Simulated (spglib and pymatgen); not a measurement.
Space group P4/mbm (No. 127); a = b = 8.2407 Å, c = 5.9592 Å, α = β = γ = 90.00°

```json
[
 {"atom": "Cs", "site": "2a", "symmetry": "4/m..", "x": "0.0000", "y": "0.0000", "z": "0.0000"},
 {"atom": "Rb", "site": "4h", "symmetry": "m.2m", "x": "0.3043", "y": "0.1957", "z": "0.5000"},
 {"atom": "Si", "site": "2d", "symmetry": "m.mm", "x": "0.0000", "y": "0.5000", "z": "0.0000"},
 {"atom": "F", "site": "8k", "symmetry": "..m", "x": "0.1039", "y": "0.3961", "z": "0.2063"},
 {"atom": "F", "site": "2b", "symmetry": "4/m..", "x": "0.5000", "y": "0.5000", "z": "0.5000"},
 {"atom": "F", "site": "4g", "symmetry": "m.2m", "x": "0.3527", "y": "0.1473", "z": "0.0000"}
]
```

In the conventional cell, repeated periodically, the F atom at (0.1039, 0.3961, 0.2063) of the first cell is replaced by Sc; no atom relaxes.

Task: Which space group has the crystal after this change?

Result: Monoclinic, point group m (order 2, from 16), Pearson symbol mS44. Geometry alone; nothing is said of energy. Sites in one of the equivalent settings:

Space group Cm (No. 8); a = 11.654 Å, b = 11.654 Å, c = 5.959 Å, α = 90.00°, β = 90.00°, γ = 90.00°

| atom | site | symmetry | x | y | z |
|---|---|---|---|---|---|
| Cs | 4b | 1 | 0.2500 | 0.2500 | 0.0000 |
| Rb | 4b | 1 | 0.5000 | 0.3043 | 0.5000 |
| Rb | 2a | m | 0.8043 | 0.5000 | 0.5000 |
| Rb | 2a | m | 0.1957 | 0.5000 | 0.5000 |
| Si | 2a | m | 0.0000 | 0.0000 | 0.0000 |
| Si | 2a | m | 0.0000 | 0.5000 | 0.0000 |
| F | 4b | 1 | 0.0000 | 0.3961 | 0.7937 |
| F | 4b | 1 | 0.0000 | 0.3961 | 0.2063 |
| F | 2a | m | 0.1039 | 0.0000 | 0.7937 |
| F | 2a | m | 0.3961 | 0.5000 | 0.2063 |
| F | 2a | m | 0.3961 | 0.5000 | 0.7937 |
| Sc | 2a | m | 0.1039 | 0.0000 | 0.2063 |
| F | 4b | 1 | 0.2500 | 0.2500 | 0.5000 |
| F | 4b | 1 | 0.0000 | 0.1473 | 0.0000 |
| F | 2a | m | 0.6473 | 0.0000 | 0.0000 |
| F | 2a | m | 0.3527 | 0.0000 | 0.0000 |

The structure is the DFT-relaxed one (GGA, GGA+U or r2SCAN) of Materials Project entry mp-7380. Analysis: spglib and pymatgen, 0.01 Å.
